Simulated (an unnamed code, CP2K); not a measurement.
# One structure in several programs: LaAlNi₄ (P1, 6 atoms in the cell)

Self-consistent single point.

```xyz
6
Lattice="2.5753 -4.2244 0.0000 2.5753 4.2244 0.0000 0.0000 0.0000 4.0264" Properties=species:S:1:pos:R:3 pbc="T T T"
La     2.5791     0.0070    -0.0173
Al     0.0051    -0.0126     2.0528
Ni     2.6081     2.8266     0.0200
Ni     2.5657    -2.7645    -0.0170
Ni     1.2945     2.0950     2.0150
Ni     1.2485    -2.1515     1.9861
```

Shared settings, as the unnamed code writes them: kpoints.mp_grid.grid = 4 4 4; scf.occupations.method = gaussian; scf.occupations.width = 0.2 eV. Potentials and cutoffs stand in the table.

```
code                                                                                   model  pressure (GPa)  largest force (eV/Å)       cutoff
------  ------------------------------------------------------------------------------------  --------------  --------------------  -----------
CP2K    LDA (Pade form), GPW, DZVP-MOLOPT-SR-GTH basis, GTH-PADE potentials (GTH_POTENTIALS)           -6.97                 0.390  grid 600 Ry
unnamed                                          LDA (PW92), default PAW files made with PBE           -6.70                 0.394      default
```

Size of the force on each atom (eV/Å): Sizes of forces hide their directions.

```json
[
 {"code": "CP2K", "La1": "0.123", "Al2": "0.390", "Ni3": "0.266", "Ni4": "0.262", "Ni5": "0.077", "Ni6": "0.295"},
 {"code": "unnamed code", "La1": "0.119", "Al2": "0.394", "Ni3": "0.301", "Ni4": "0.222", "Ni5": "0.074", "Ni6": "0.291"}
]
```

On the unnamed code's run: spin polarisation is off.

The spread over the programs that give each value: pressure within 0.27 GPa; largest force within 0.004 eV/Å.

CP2K uses small atom-centred bases, whose incompleteness enters pressures, forces and empty levels differently from a plane-wave cutoff. The unnamed code's pressure is given at a fixed set of plane waves, as the other plane-wave codes print theirs; with its correction for the finite basis it is -6.63 GPa.

The shared mesh is coarse (it stands for a supercell whose shortest vector is 16 Å), so the values are not converged in it.

The starting cell comes from a database of computed structures (which also holds hypothetical and non-ambient phases and stackings), without a prior relaxation at this level. Its atoms were displaced at random from the sites of space group no. 65.

Keys are those of the unnamed code.
